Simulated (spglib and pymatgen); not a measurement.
The cell below is in an arbitrary setting: basis, origin, orientation and order of atoms are not standard.

```
Ho4CdPt
1.0
   -5.74151    -3.68007    -6.73633
   -1.64983     4.88345    -8.08184
    7.78872     5.49386    -9.63979
Cd Ho Pt
4 16 4
Direct
  0.43406   0.80669   0.53227
  0.76050   0.80669   0.53227
  0.76050   0.48025   0.85871
  0.43406   0.13313   0.53227
  0.09728   0.17835   0.17805
  0.59728   0.80669   0.92382
  0.30234   0.39657   0.17147
  0.30234   0.80669   0.76135
  0.09728   0.80669   0.17805
  0.46894   0.43503   0.54971
  0.89222   0.80669   0.76135
  0.89222   0.21681   0.76135
  0.59728   0.80669   0.30394
  0.21716   0.18681   0.92382
  0.59728   0.18681   0.92382
  0.97740   0.42657   0.30394
  0.09728   0.80669   0.54971
  0.59728   0.42657   0.30394
  0.09728   0.43503   0.54971
  0.72562   0.17835   0.17805
  0.31084   0.37957   0.97066
  0.88372   0.23381   0.54354
  0.88372   0.80669   0.97066
  0.31084   0.80669   0.97066
```

Problem. Determine the space group and list the independent atoms.

Solution. Cubic, point group -43m, Pearson symbol cF96; the primitive cell holds 24 atoms. Sites, in one of the equivalent choices of origin:

Space group F-43m (No. 216); a = b = c = 13.556 Å, α = β = γ = 90.00°

```json
[
 {"atom": "Ho", "site": "16e", "symmetry": ".3m", "x": "0.1475", "y": "0.1475", "z": "0.1475"},
 {"atom": "Ho", "site": "24f", "symmetry": "2.mm", "x": "0.0000", "y": "0.0000", "z": "0.3099"},
 {"atom": "Ho", "site": "24g", "symmetry": "2.mm", "x": "0.2500", "y": "0.2500", "z": "0.5642"},
 {"atom": "Cd", "site": "16e", "symmetry": ".3m", "x": "0.9184", "y": "0.9184", "z": "0.9184"},
 {"atom": "Pt", "site": "16e", "symmetry": ".3m", "x": "0.3568", "y": "0.3568", "z": "0.3568"}
]
```

Structure: Materials Project mp-1212306, relaxed with DFT. By spglib and pymatgen, symprec 0.01 Å.
